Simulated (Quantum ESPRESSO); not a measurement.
Cs2YInF6, space group Fm-3m (No. 225):

```yaml
crystal:
  lattice:
    - [0.00000, 4.87662, 4.87662]
    - [4.87662, 0.00000, 4.87662]
    - [4.87662, 4.87662, 0.00000]
  atoms:
    - { symbol: Cs, position: [0.75000, 0.75000, 0.75000] }
    - { symbol: Cs, position: [0.25000, 0.25000, 0.25000] }
    - { symbol: Y, position: [0.00000, 0.00000, 0.00000] }
    - { symbol: In, position: [0.50000, 0.50000, 0.50000] }
    - { symbol: F, position: [0.77484, 0.22516, 0.22516] }
    - { symbol: F, position: [0.22516, 0.77484, 0.77484] }
    - { symbol: F, position: [0.22516, 0.77484, 0.22516] }
    - { symbol: F, position: [0.77484, 0.22516, 0.77484] }
    - { symbol: F, position: [0.22516, 0.22516, 0.77484] }
    - { symbol: F, position: [0.77484, 0.77484, 0.22516] }
```
Geometry: a computed entry of the Materials Project; it was not checked against measured cells. It is Cs2YInF6 in Fm-3m; whether this form has been observed was not checked. Stability against distortions was not tested. Forces on the atoms reach 0.14 eV/Å at this level. The run has no spin polarisation.

```json
[
 {"site": "Cs", "Wyckoff letter": "c", "site symmetry": "-43m"},
 {"site": "Y", "Wyckoff letter": "a", "site symmetry": "m-3m"},
 {"site": "In", "Wyckoff letter": "b", "site symmetry": "m-3m"},
 {"site": "F", "Wyckoff letter": "e", "site symmetry": "4mm"}
]
```

Cores are frozen. Against all-electron runs on small test molecules, this scheme's |Vzz| missed by −6 to +4 % (−29 % in KF) on F.

Problem. Where does symmetry force the field gradient to vanish or to be axial, and what does PBE PAW (JTH datasets; density from pw.x of a modified build of Quantum ESPRESSO, gradients reconstructed from it by a script) give?

Solution. 
```
site                                by symmetry  Vzz (a.u.)   η_Q
----  -----------------------------------------  ----------  ----
Cs                        vanishes (cubic site)           0     –
Y                         vanishes (cubic site)           0     –
In                        vanishes (cubic site)           0     –
F     axial, η = 0 (an axis of order 3 or more)       0.171  0.00
```
